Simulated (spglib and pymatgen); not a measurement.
## Ti3GeC2: a form to analyse

Space group P6₃/mmc (No. 194); a = 3.0923 Å, b = 3.0923 Å, c = 17.8136 Å, α = 90.00°, β = 90.00°, γ = 120.00°

```tsv
atom	site	symmetry	x	y	z
Ti	4f	3m.	0.3333	0.6667	0.1330
Ti	2a	-3m.	0.0000	0.0000	0.0000
Ge	2b	-6m2	0.0000	0.0000	0.2500
C	4f	3m.	0.6667	0.3333	0.0720
```

Q: Which lines does a powder of this crystal give with Cu Kα1 radiation (λ = 1.54056 Å)?

A: Simulated powder pattern, Cu Kα1, λ = 1.54056 Å (kinematic, ideal powder, no thermal factors, no anomalous dispersion; the 30 strongest lines at most, above 1 %, up to 2θ = 90°):

```json
[
 {"2θ (°)": "9.92", "I/Imax (%)": "4.9", "hkl": "(0002)"},
 {"2θ (°)": "19.92", "I/Imax (%)": "1.6", "hkl": "(0004)"},
 {"2θ (°)": "33.43", "I/Imax (%)": "11", "hkl": "(1 0 -1 0)"},
 {"2θ (°)": "33.82", "I/Imax (%)": "14", "hkl": "(1 0 -1 1)"},
 {"2θ (°)": "34.96", "I/Imax (%)": "4.2", "hkl": "(1 0 -1 2)"},
 {"2θ (°)": "36.79", "I/Imax (%)": "3.9", "hkl": "(1 0 -1 3)"},
 {"2θ (°)": "39.22", "I/Imax (%)": "100", "hkl": "(1 0 -1 4)"},
 {"2θ (°)": "40.48", "I/Imax (%)": "19", "hkl": "(0008)"},
 {"2θ (°)": "42.18", "I/Imax (%)": "19", "hkl": "(1 0 -1 5)"},
 {"2θ (°)": "45.58", "I/Imax (%)": "2.7", "hkl": "(1 0 -1 6)"},
 {"2θ (°)": "49.36", "I/Imax (%)": "1.9", "hkl": "(1 0 -1 7)"},
 {"2θ (°)": "51.24", "I/Imax (%)": "1.6", "hkl": "(0 0 0 10)"},
 {"2θ (°)": "53.47", "I/Imax (%)": "10", "hkl": "(1 0 -1 8)"},
 {"2θ (°)": "57.88", "I/Imax (%)": "7.7", "hkl": "(1 0 -1 9)"},
 {"2θ (°)": "59.76", "I/Imax (%)": "25", "hkl": "(1 1 -2 0)"},
 {"2θ (°)": "70.24", "I/Imax (%)": "1.4", "hkl": "(2 0 -2 0)"},
 {"2θ (°)": "70.46", "I/Imax (%)": "1.5", "hkl": "(2 0 -2 1)"},
 {"2θ (°)": "72.78", "I/Imax (%)": "12", "hkl": "(1 0 -1 12)"},
 {"2θ (°)": "73.84", "I/Imax (%)": "14", "hkl": "(2 0 -2 4)"},
 {"2θ (°)": "74.68", "I/Imax (%)": "17", "hkl": "(1 1 -2 8)"},
 {"2θ (°)": "75.84", "I/Imax (%)": "2.6", "hkl": "(2 0 -2 5)"},
 {"2θ (°)": "78.31", "I/Imax (%)": "2.0", "hkl": "(1 0 -1 13)"},
 {"2θ (°)": "82.55", "I/Imax (%)": "2.2", "hkl": "(1 1 -2 10)"},
 {"2θ (°)": "84.17", "I/Imax (%)": "1.7", "hkl": "(1 0 -1 14)"},
 {"2θ (°)": "84.33", "I/Imax (%)": "2.6", "hkl": "(2 0 -2 8)"},
 {"2θ (°)": "87.55", "I/Imax (%)": "1.9", "hkl": "(0 0 0 16)"},
 {"2θ (°)": "87.98", "I/Imax (%)": "2.1", "hkl": "(2 0 -2 9)"}
]
```

The structure is the DFT-relaxed one (GGA, GGA+U or r2SCAN) of Materials Project entry mp-1095505. Worked out with spglib and pymatgen to 0.01 Å.
